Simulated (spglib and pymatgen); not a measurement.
**Ho3Si2(SnRh3)3 in P-62m**

```cif
data_Ho3Rh9Si2Sn3
_chemical_formula_sum 'Ho3 Si2 Sn3 Rh9'
_space_group_name_H-M_alt 'P-62m'
_space_group_IT_number 189
_space_group_name_Hall 'P -6 -2'
_cell_length_a 9.81888
_cell_length_b 9.81888
_cell_length_c 3.50368
_cell_angle_alpha 90.000
_cell_angle_beta 90.000
_cell_angle_gamma 120.000
loop_
_atom_site_label
_atom_site_type_symbol
_atom_site_symmetry_multiplicity
_atom_site_Wyckoff_symbol
_atom_site_fract_x
_atom_site_fract_y
_atom_site_fract_z
_atom_site_occupancy
Ho1 Ho 3 g 0.59991 0.59991 0.50000 1
Si1 Si 2 d 0.33333 0.66667 0.50000 1
Sn1 Sn 3 g 0.23938 0.23938 0.50000 1
Rh1 Rh 6 j 0.29859 0.48266 0.00000 1
Rh2 Rh 3 f 0.00000 0.16547 0.00000 1
```

### Question
How many optical modes are there at Γ, of which symmetry, and which show in IR and Raman spectra?

### Answer
Point group -6m2, 17 atoms in the primitive cell, 51 modes. Γ = 5A1' + 5A2' + 12E' + 2A1'' + 5A2'' + 5E''. Acoustic: E' + A2''. IR active: 11E' + 4A2''. Raman active: 5A1' + 11E' + 5E''. Silent: 5A2' + 2A1''. (Labels as in phonopy's character tables, standard setting.)

The structure is the DFT-relaxed one (GGA, GGA+U or r2SCAN) of Materials Project entry mp-1105133. Worked out with spglib and pymatgen to 0.01 Å.
